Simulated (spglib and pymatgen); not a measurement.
# LiCu$_{3}$ in Pm-3m

```cif
data_Cu3Li
_chemical_formula_sum 'Li1 Cu3'
_space_group_name_H-M_alt 'Pm-3m'
_space_group_IT_number 221
_space_group_name_Hall '-P 4 2 3'
_cell_length_a 3.59247
_cell_length_b 3.59247
_cell_length_c 3.59247
_cell_angle_alpha 90.000
_cell_angle_beta 90.000
_cell_angle_gamma 90.000
loop_
_atom_site_label
_atom_site_type_symbol
_atom_site_symmetry_multiplicity
_atom_site_Wyckoff_symbol
_atom_site_fract_x
_atom_site_fract_y
_atom_site_fract_z
_atom_site_occupancy
Li1 Li 1 a 0.00000 0.00000 0.00000 1
Cu1 Cu 3 c 0.00000 0.50000 0.50000 1
```

**Question.** Do the factor-group analysis of the Γ-point phonons.

**Answer.** Point group m-3m, 4 atoms in the primitive cell, 12 modes. Γ = 3T1u + T2u. Acoustic: T1u. IR active: 2T1u. Raman active: none. Silent: T2u. (Labels as in phonopy's character tables, standard setting.)

Structure: Materials Project mp-1185312, relaxed with DFT. (spglib and pymatgen; tolerance 0.01 Å.)
